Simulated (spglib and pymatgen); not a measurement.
# Rb₃Bi₂: one structure

An unreduced description of a crystal follows.

```cif
data_Bi4Rb6
_chemical_formula_sum 'Bi4 Rb6'
_space_group_name_H-M_alt 'P 1'
_space_group_IT_number 1
_cell_length_a 7.06018
_cell_length_b 13.11479
_cell_length_c 9.80049
_cell_angle_alpha 124.681
_cell_angle_beta 46.047
_cell_angle_gamma 96.657
loop_
_space_group_symop_operation_xyz
  'x, y, z'
loop_
_atom_site_label
_atom_site_type_symbol
_atom_site_fract_x
_atom_site_fract_y
_atom_site_fract_z
_atom_site_occupancy
Bi1 Bi 0.75282 0.79944 0.90076 1
Bi2 Bi 0.20042 0.48516 0.82318 1
Bi3 Bi 0.38614 0.29944 0.83410 1
Bi4 Bi 0.56710 0.98516 0.88984 1
Rb1 Rb 0.06399 0.15795 0.61521 1
Rb2 Rb 0.35795 0.65795 0.21823 1
Rb3 Rb 0.59529 0.62665 0.50571 1
Rb4 Rb 0.91098 0.89230 0.26979 1
Rb5 Rb 0.04226 0.39230 0.45415 1
Rb6 Rb 0.88925 0.12665 0.10873 1
```

Problem. Determine the space group and list the independent atoms.

Solution. Monoclinic, point group 2/m, Pearson symbol mS20; the primitive cell holds 10 atoms. Sites, in one of the equivalent choices of origin:

Space group C2/c (No. 15); a = 9.8005 Å, b = 10.1654 Å, c = 9.8510 Å, α = γ = 90.00°, β = 105.07°

```
atom  site  symmetry       x       y       z
----  ----  --------  ------  ------  ------
Rb      8f         1  0.2891  0.0515  0.5157
Rb      4e         2  0.0000  0.1578  0.7500
Bi      8f         1  0.0983  0.2167  0.1571
```

The structure is the DFT-relaxed one (GGA, GGA+U or r2SCAN) of Materials Project entry mp-1207251. Worked out with spglib and pymatgen to 0.01 Å.
